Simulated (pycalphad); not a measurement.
CALPHAD calculation (pycalphad, COST 507 light-alloy database (1999)), 1 atm. The data set is of 1999 and partly superseded.

Task: How does the equilibrium phase assembly of Sn-19.2Zn (at.%) change on cooling from 377 °C to 27 °C?

Result: 
```csv
T (°C),phases above,phases below
230.0,liquid,hcp (Zn) + liquid
198.5,hcp (Zn) + liquid,bct (Sn) + hcp (Zn)
```
Changes were sought between steps of 10 K, so a narrower field can be missed.
